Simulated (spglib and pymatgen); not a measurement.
**Nd₂GaNi₂ structure problem**

Nd2GaNi2: orthorhombic, a = 4.2579 Å, b = 5.4063 Å, c = 8.5145 Å, α = 90.00°, β = 90.00°, γ = 90.00°.

Question: Give the spacings of the planes (-1 1 1) and (001) and the angle between them.

Answer: d(-1 1 1) = 3.113 Å, d(001) = 8.514 Å, angle between normals 68.6°; both lie in the zone [110].

Question: Give the spacings of the planes (-1 3 0) and (2 -1 0) and the angle between them.

Answer: d(-1 3 0) = 1.660 Å, d(2 -1 0) = 1.981 Å, angle between normals 134.4°; both lie in the zone [0 0 -1].

Question: Give the spacings of the planes (-1 1 2) and (1 -1 1) and the angle between them.

Answer: d(-1 1 2) = 2.630 Å, d(1 -1 1) = 3.113 Å, angle between normals 120.4°; both lie in the zone [110].

Coordinates from mp-1206785 of the Materials Project (computed, not measured). Worked out with spglib and pymatgen to 0.01 Å.
